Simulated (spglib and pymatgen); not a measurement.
Space group P2/c (No. 13); a = 3.8923 Å, b = 3.7895 Å, c = 3.1171 Å, α = γ = 90.00°, β = 108.65°

| atom | site | symmetry | x | y | z |
|---|---|---|---|---|---|
| O | 4g | 1 | 0.3330 | 0.3059 | 0.1813 |

Task: List the spots of the zero-order Laue zone for the beam along [111].

Result: one of each Friedel pair, out to 0.94 1/Å (kinematic intensities, thin crystal, no double diffraction; above 0.5 % of the strongest):

```
hkl      g (1/Å)  d (Å)  I (%)
-------  -------  -----  -----
1 -1 0     0.378  2.643    4.7
0 1 -1     0.429  2.329    100
2 -1 -1    0.601  1.664    0.7
1 1 -2     0.696  1.437    6.7
2 0 -2     0.720  1.390    5.8
2 -2 0     0.757  1.321    7.1
0 2 -2     0.859  1.165    8.4
3 -1 -2    0.915  1.093    1.4
3 -2 -1    0.937  1.067    9.2
```

Coordinates from mp-1180036 of the Materials Project (computed, not measured). (spglib and pymatgen; tolerance 0.01 Å.)
